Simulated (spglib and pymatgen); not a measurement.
## CaCu3O4 structure problem

Space group Pm-3n (No. 223); a = 5.542 Å, b = 5.542 Å, c = 5.542 Å, α = 90.00°, β = 90.00°, γ = 90.00°

```json
[
 {"atom": "Ca", "site": "2a", "symmetry": "m-3.", "x": "0.0000", "y": "0.0000", "z": "0.0000"},
 {"atom": "Cu", "site": "6d", "symmetry": "-4m.2", "x": "0.0000", "y": "0.2500", "z": "0.5000"},
 {"atom": "O", "site": "8e", "symmetry": ".32", "x": "0.2500", "y": "0.2500", "z": "0.2500"}
]
```

Q: Which lines does a powder of this crystal give with Cu Kα1 radiation (λ = 1.54056 Å)?

A: Simulated powder pattern, Cu Kα1, λ = 1.54056 Å (kinematic, ideal powder, no thermal factors, no anomalous dispersion; the 30 strongest lines at most, above 1 %, up to 2θ = 90°):

```tsv
2θ (°)	d (Å)	I/Imax (%)	hkl
22.67	3.919	5.9	(110)
32.28	2.771	3.4	(200)
36.21	2.478	100	(210)
39.81	2.262	49	(211)
46.30	1.959	1.4	(220)
52.15	1.752	1.4	(310)
57.57	1.600	21	(222)
60.15	1.537	21	(320)
62.67	1.481	23	(321)
67.56	1.385	17	(400)
76.87	1.239	1.7	(420)
79.13	1.209	17	(421)
81.38	1.182	5.0	(332)
```

Structure: Materials Project mp-1147653, relaxed with DFT. Worked out with spglib and pymatgen to 0.01 Å.
